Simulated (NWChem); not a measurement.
# C3H4N2; SMILES C1=NCN=C1

```xyz
9

C      0.7372     0.0000     0.9031
N      1.1817     0.0000    -0.2994
C      0.0000     0.0000    -1.1202
N     -1.1817     0.0000    -0.2994
C     -0.7372     0.0000     0.9031
H      1.3939     0.0000     1.7796
H      0.0000    -0.8814    -1.7877
H      0.0000     0.8814    -1.7877
H     -1.3939     0.0000     1.7796
```
Atoms are numbered in this order, from 1.

Program: NWChem. Pople sets run with spherical d functions. STO-3G and 3-21G are far too small for this property and stand as cheap habits. Geometry: optimised at PBE0/def2-SVP. Field at 589 nm.

```csv
level,isotropic polarisability (bohr³),anisotropy (bohr³)
B3LYP/STO-3G,21.8,19.7
B3LYP/6-31G*,___,___
B3LYP/def2-SVP,39.9,25.6
B3LYP/def2-SVPD,47.1,23.4
B3LYP/aug-cc-pVDZ,49.2,23.5
```

Question: Fill in the missing entries.

Answer: 
- B3LYP/6-31G*, isotropic polarisability (bohr³): 38.8
- B3LYP/6-31G*, anisotropy (bohr³): 26.9
